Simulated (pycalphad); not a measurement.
Computed with pycalphad from the COST 507 light-alloy database (1999), at 1 atm. These are 1990s assessments: newer ones move some temperatures and phases. Phase fractions are per mole of atoms.

Give the equilibrium state of Al-0.2Mg-2.55Cu (at.%) at 840 K.

fcc, fraction 0.941, with 0.17 Mg, 1.8 Cu at.%; liquid, fraction 0.059, with 0.67 Mg, 14.5 Cu at.%.

Give the equilibrium state of Al-0.2Mg-2.55Cu (at.%) at 740 K.

fcc, fraction 0.958, with 0.21 Mg, 1.2 Cu at.%; ALCU_THETA, fraction 0.042, with no Mg, 32.4 Cu at.%.

Database names, with the compositions (at.%) that they take in these runs: ALCU_THETA: Al 67 Cu 32. An entry "none" or "no" means that the model of the phase leaves that element out.
